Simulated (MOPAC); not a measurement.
A run for MOPAC: PM3 on CH6AsBr (a complex), monomers drawn apart or pushed together.

```
PM3 1SCF PRECISE CHARGE=0 THREADS=1
CH6AsBr

As    -0.16200513 1     0.17629576 1    -0.31535778 1
H     -1.20082346 1    -0.91808891 1    -0.51505773 1
H      0.96449427 1    -0.83068732 1    -0.13223707 1
H      0.09795560 1     0.29750990 1    -1.81486621 1
C     -0.85598249 1     1.11203850 1     3.11060709 1
Br    -0.69567155 1    -0.82867530 1     2.89975629 1
H     -0.69085894 1     1.55489230 1     2.13444106 1
H     -0.10147415 1     1.42658555 1     3.82295536 1
H     -1.85503248 1     1.31923160 1     3.47754352 1
```

Output:

```
*******************************************************************************
 **                                                                           **
 **                              MOPAC v23.2.5                                **
 **                                                                           **
 *******************************************************************************
 ** MOPAC's Digital Object Identifier: https://doi.org/10.5281/zenodo.6511958 **
 **                                                                           **
 ** Please cite the open-source release paper for use of this MOPAC version:  **
 ** J. E. Moussa and J. J. P. Stewart (2026)                                  **
 ** MOPAC: An open-source semiempirical molecular orbital program             **
 ** J. Open Source Softw., 11(119), 8025, https://doi.org/10.21105/joss.08025 **
 *******************************************************************************

                              PM3 CALCULATION RESULTS

 *******************************************************************************
 *  PM3        - The PM3 Hamiltonian to be used
 *
 *
 *
 *                 CHARGE ON SYSTEM = 0
 *
 *
 *
 *  PRECISE    - TIGHTER CRITERIA TO BE USED
 *  1SCF       - DO 1 SCF AND THEN STOP
 *  THREADS=1  - MULTI-THREADING NOT USED
 *  T=         - A TIME OF 172800.0 SECONDS REQUESTED
 *  DUMP=N     - RESTART FILE WRITTEN EVERY 7200.0 SECONDS REQUESTED
 *******************************************************************************
PM3 1SCF PRECISE CHARGE=0 THREADS=1
 CH6AsBr

   ATOM   CHEMICAL          X               Y               Z
  NUMBER   SYMBOL      (ANGSTROMS)     (ANGSTROMS)     (ANGSTROMS)

     1      As         -0.16200513  *   0.17629576  *  -0.31535778  *
     2       H         -1.20082346  *  -0.91808891  *  -0.51505773  *
     3       H          0.96449427  *  -0.83068732  *  -0.13223707  *
     4       H          0.09795560  *   0.29750990  *  -1.81486621  *
     5       C         -0.85598249  *   1.11203850  *   3.11060709  *
     6      Br         -0.69567155  *  -0.82867530  *   2.89975629  *
     7       H         -0.69085894  *   1.55489230  *   2.13444106  *
     8       H         -0.10147415  *   1.42658555  *   3.82295536  *
     9       H         -1.85503248  *   1.31923160  *   3.47754352  *



          CARTESIAN COORDINATES

    NO.       ATOM           X           Y           Z

     1        As         -0.1620      0.1763     -0.3154
     2         H         -1.2008     -0.9181     -0.5151
     3         H          0.9645     -0.8307     -0.1322
     4         H          0.0980      0.2975     -1.8149
     5         C         -0.8560      1.1120      3.1106
     6        Br         -0.6957     -0.8287      2.8998
     7         H         -0.6909      1.5549      2.1344
     8         H         -0.1015      1.4266      3.8230
     9         H         -1.8550      1.3192      3.4775

  H: (PM3): J. J. P. STEWART, J. COMP. CHEM. 10, 209 (1989).
  C: (PM3): J. J. P. STEWART, J. COMP. CHEM. 10, 209 (1989).
 As: (PM3): J. J. P. STEWART, J. COMP. CHEM. 12, 320-341 (1991).
 Br: (PM3): J. J. P. STEWART, J. COMP. CHEM. 10, 209 (1989).

           Empirical Formula: C H6 As Br  =     9 atoms



      MOLECULAR POINT GROUP   :   Cs


      RHF CALCULATION, NO. OF DOUBLY OCCUPIED LEVELS = 11


 -------------------------------------------------------------------------------
 PM3 1SCF PRECISE CHARGE=0 THREADS=1
 CH6AsBr



     1SCF WAS SPECIFIED, SO BFGS WAS NOT USED
     SCF FIELD WAS ACHIEVED


                              PM3 CALCULATION
                                                       MOPAC v23.2.5 Linux




          FINAL HEAT OF FORMATION =         16.81040 KCAL/MOL =      70.33473 KJ/MOL


          COSMO AREA              =        128.44 SQUARE ANGSTROMS
          COSMO VOLUME            =        116.08 CUBIC ANGSTROMS

          IONIZATION POTENTIAL    =          9.953903 EV
          HOMO LUMO ENERGIES (EV) =         -9.954 -0.127
          NO. OF FILLED LEVELS    =         11
          MOLECULAR WEIGHT        =        172.8840         POINT GROUP:  Cs

          MOLECULAR DIMENSIONS (Angstroms)

            Atom       Atom       Distance
            H     8    H     4     5.75323
            H     9    H     3     3.02372
            H     7   Br     6     2.20279


          SCF CALCULATIONS        =          1





   ATOM   CHEMICAL          X               Y               Z
  NUMBER   SYMBOL      (ANGSTROMS)     (ANGSTROMS)     (ANGSTROMS)

     1      As         -0.16200513  *   0.17629576  *  -0.31535778  *
     2       H         -1.20082346  *  -0.91808891  *  -0.51505773  *
     3       H          0.96449427  *  -0.83068732  *  -0.13223707  *
     4       H          0.09795560  *   0.29750990  *  -1.81486621  *
     5       C         -0.85598249  *   1.11203850  *   3.11060709  *
     6      Br         -0.69567155  *  -0.82867530  *   2.89975629  *
     7       H         -0.69085894  *   1.55489230  *   2.13444106  *
     8       H         -0.10147415  *   1.42658555  *   3.82295536  *
     9       H         -1.85503248  *   1.31923160  *   3.47754352  *

                             CARTESIAN COORDINATES

   1   As       -0.162005130     0.176295760    -0.315357780
   2    H       -1.200823460    -0.918088910    -0.515057730
   3    H        0.964494270    -0.830687320    -0.132237070
   4    H        0.097955600     0.297509900    -1.814866210
   5    C       -0.855982490     1.112038500     3.110607090
   6   Br       -0.695671550    -0.828675300     2.899756290
   7    H       -0.690858940     1.554892300     2.134441060
   8    H       -0.101474150     1.426585550     3.822955360
   9    H       -1.855032480     1.319231600     3.477543520


           Empirical Formula: C H6 As Br  =     9 atoms



      MOLECULAR POINT GROUP   :   Cs


                  EIGENVALUES
 -29.44683 -21.43693 -20.44023 -14.99453 -14.88163 -13.41416 -12.75288 -12.67135
 -10.98209 -10.85928  -9.95390  -0.12655   0.55653   1.23421   1.25487   3.51296
   3.84459   3.92630


              NET ATOMIC CHARGES AND DIPOLE CONTRIBUTIONS

  ATOM NO.   TYPE          CHARGE      No. of ELECS.   s-Pop       p-Pop
    1         As           0.344931        4.6551     1.79046     2.86461
    2          H          -0.112104        1.1121     1.11210
    3          H          -0.111927        1.1119     1.11193
    4          H          -0.126961        1.1270     1.12696
    5          C          -0.045722        4.0457     1.17120     2.87452
    6         Br          -0.129894        7.1299     1.97083     5.15907
    7          H           0.068511        0.9315     0.93149
    8          H           0.056608        0.9434     0.94339
    9          H           0.056556        0.9434     0.94344
 DIPOLE           X         Y         Z       TOTAL
 POINT-CHG.    -0.337     2.582     1.127     2.838
 HYBRID         0.279    -1.551    -1.241     2.006
 SUM           -0.058     1.032    -0.114     1.040


          ATOMIC ORBITAL ELECTRON POPULATIONS

     Atom    s        px        py        pz
    1 As   1.79046   0.89947   1.01160   0.95353
    2  H   1.11210
    3  H   1.11193
    4  H   1.12696
    5  C   1.17120   1.02229   0.82356   1.02867
    6 Br   1.97083   1.99258   1.18325   1.98323
    7  H   0.93149
    8  H   0.94339
    9  H   0.94344

 **********************
 *                    *
 * JOB ENDED NORMALLY *
 *                    *
 **********************




 == MOPAC DONE ==
```

The run finished.

Cost: around 0.03 core-seconds (rough).
